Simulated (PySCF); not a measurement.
Gas-phase reaction: 3 Al + 5 C3H7 (n-propyl) → 3 Al(CH3)3 + 2 C3H4 (allene)

Method: PySCF energies plus ideal-gas RRHO corrections (1 bar). † marks an energy on the PBE0/def2-TZVP geometry and frequencies; other levels use their own. CCSD(T) freezes the core. Open shells (unrestricted): Al (multiplicity 2), C3H7 (n-propyl) (multiplicity 2); the rest are closed-shell singlets. Spin-orbit splitting is ignored; it lowers the true energy and changes the entropy of Al. B3LYP is the form with VWN-RPA correlation. CCSD(T) isn't extrapolated to the basis-set limit.

B3LYP/def2-TZVP† gives ΔH°(298 K) = -1248 kJ.

Question: What do PBE/def2-SVP, ωB97X-V/def2-TZVP†, CCSD(T)/def2-SVP† give?

Answer: PBE/def2-SVP: -1231 kJ; ωB97X-V/def2-TZVP†: -1292 kJ; CCSD(T)/def2-SVP†: -1134 kJ. For scale, ΔH°(298 K) is -1248 kJ at this level, -1327 kJ at ωB97M-V/def2-TZVP†, and runs from -1408 to -719 kJ over the 18 levels computed.
